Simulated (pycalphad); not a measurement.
CALPHAD calculation (pycalphad, COST 507 light-alloy database (1999)), 1 atm. These are 1990s assessments: newer ones move some temperatures and phases. Phase fractions are per mole of atoms.

Give the equilibrium state of Cr-79.43Mg (wt.%) at 727 °C.


```
T = 1000.00 K, P = 101325 Pa, N = 1 mol of atoms
G = -45988 J/mol, H = 27846 J/mol, S = 73.83 J/(mol K)  (SER reference)
chemical potentials (J/mol): Cr -36695, Mg -47113
phase             fraction      x(Cr)      x(Mg)
LIQUID              0.8920    1.1e-05     1.0000
BCC_A2              0.1080     0.9999    5.4e-05
```

Give the equilibrium state of Cr-79.43Mg (wt.%) at 602 °C.


```
T = 875.00 K, P = 101325 Pa, N = 1 mol of atoms
G = -37426 J/mol, H = 16146 J/mol, S = 61.23 J/(mol K)  (SER reference)
chemical potentials (J/mol): Cr -29938, Mg -38333
phase             fraction      x(Cr)      x(Mg)
HCP_A3              0.8920    3.6e-05     1.0000
BCC_A2              0.1080     0.9999   5.58e-05
```

BCC_A2 is bcc; HCP_A3 is hcp.
